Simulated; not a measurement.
Input and output of a zone-centre phonon calculation for AuZn (P1, 2 atoms in the cell).

Computed with PBE (plane waves, PAW).

```
CELL_PARAMETERS angstrom
      3.15000     0.00000     0.00000
      0.00000     3.15000     0.00000
      0.00000     0.00000     3.15000
ATOMIC_POSITIONS crystal
  Zn 0.51349 0.50613 0.48995
  Au 0.98651 0.99387 0.01005
```

Reference input (self-consistent single point, DFT, PBE, plane waves, default PAW files): kpoints.mp_grid.grid = 8 8 8; hamiltonian.xc = pbe; hamiltonian.pseudopotentials = {kind: paw} (the program's default PAW files); scf.occupations.method = gaussian; scf.occupations.width = 0.1 eV. This run's input differs from it in these lines:

```diff
@@ -15,6 +15,5 @@
   occupations: { method: gaussian, width: 0.1 eV }
-output:
-  forces: true
-  eigenvalues: true
-  stress: true
+  convergence: { dr2_threshold: 1.0e-04 eV }
+phonons:
+  method: dfpt
```

The program printed (abridged):

```
SCF iter   1: F=—  HF=-16468.750510 eV  |F-HF|=—  |Δ(HF+E_count)|=         —  Δρ=2.37e-3  dr2=1.70e-3  ethr=1.77e-3  ⟨swp⟩=5.1  Hψ=21688  notcnv=0
all-band conjugate gradients solve this SCF's bands
preconditioner: auto → none
SCF iter   2: F=—  HF=-16468.751377 eV  |F-HF|=—  |Δ(HF+E_count)|=   8.67e-4  Δρ=1.32e-3  dr2=5.27e-4  ethr=5.47e-6  ⟨swp⟩=2.4  Hψ=10867  notcnv=0
   [... lines left out ...]
SCF iter   5: F=-16468.751295 eV  HF=-16468.751295 eV  |F-HF|=9.71e-8  |Δ(HF+E_count)|=   4.55e-6  Δρ=2.53e-5  dr2=1.44e-7  ethr=4.33e-8  ⟨swp⟩=2.0  Hψ=7838  notcnv=0
SCF iter   6: F=-16468.751295 eV  HF=-16468.751295 eV  |F-HF|=6.04e-9  |Δ(HF+E_count)|=   6.18e-8  Δρ=1.26e-5  dr2=1.60e-8  ethr=4.64e-10  ⟨swp⟩=7.0  Hψ=33264  notcnv=0
the last iteration of the SCF fills more bands at one k-point than at another …
SCF 1 converged in 6 iterations: F = -16468.751295 eV  dr2 = 1.60e-8
DFPT response loops at Γ: preconditioner auto → Kerker (q_TF=auto, 2.725 Å⁻¹) (partly filled bands, converged f_vac=0.000) …
Free energy (F): -16468.751295 eV
Internal energy: -16468.750553 eV  (E = F + TS)
E sigma→0 (E₀):  -16468.750924 eV
Entropy (-TS):   -0.000742 eV (-0.371 meV/atom)
Fermi energy:    16.867578 eV
--- Phonons (Γ-DFPT): 6 representative perturbations + reference, on 260 of 512 k-points (Σ response iterations 21) ---
  k mesh reduced under 1 symmetry operation, with k and −k counted as one. Each operation leaves every solved perturbation unchanged …
  ASR residual: 7.830e-3 → 0.000e0 eV/Å²; symmetrization residual: 1.491e-7 eV/Å²
  ASR residual per site (eV/Å²): 2.58e-3 7.83e-3
  Γ frequencies (cm⁻¹): 0.00 0.00 0.00 142.77 146.95 153.88
  non-analytic LO–TO correction: not included (Born effective charges unavailable; polar crystals: no LO–TO splitting at Γ)
```

The run converged in 6 iterations.  The full log also holds: “iter 5 did not close the SCF: its close was put off for the readings that it lacked (scf_convergence_deferred on its scf_iter line)”.

Summary of the result:
| Property | Result |
|---|---|
| Free energy E − TS (on the zero of these files) | -16468.7513 eV |
| Fermi level (on the code's own zero) | 16.87 eV |
| Zone-centre frequencies (cm⁻¹; negative means imaginary) | 0, 0, 0, 143, 147, 154 |

The starting cell has typed, rounded lattice constants, without a prior relaxation at this level. Its atoms were displaced at random from the sites of space group no. 221.

Cost on one core of a shared machine: roughly 2 min.

Keys are those of the program.
